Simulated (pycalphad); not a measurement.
Source of the numbers: pycalphad with the COST 507 light-alloy database (1999); pressure 1 atm. The data set is of 1999 and partly superseded. Phase fractions are per mole of atoms.

Problem. Give the equilibrium state of Al-0.257Mg-2.85Cu (wt.%) at 600 K.

Solution. fcc, fraction 0.971, with 0.27 Mg, 0.70 Cu wt.%; ALCU_THETA, fraction 0.029, with no Mg, 53.8 Cu wt.%.

Problem. Give the equilibrium state of Al-0.257Mg-2.85Cu (wt.%) at 500 K.

Solution. fcc, fraction 0.965, with 0.25 Mg, 0.17 Cu wt.%; ALCU_THETA, fraction 0.034, with no Mg, 54.0 Cu wt.%; SPHASE, fraction 0.001, with 17.1 Mg, 44.8 Cu wt.%.

Database names, with the compositions (at.%) that they take in these runs: ALCU_THETA: Al 67 Cu 32; SPHASE: Al 50 Mg 25 Cu 25. An entry "none" or "no" means that the model of the phase leaves that element out.
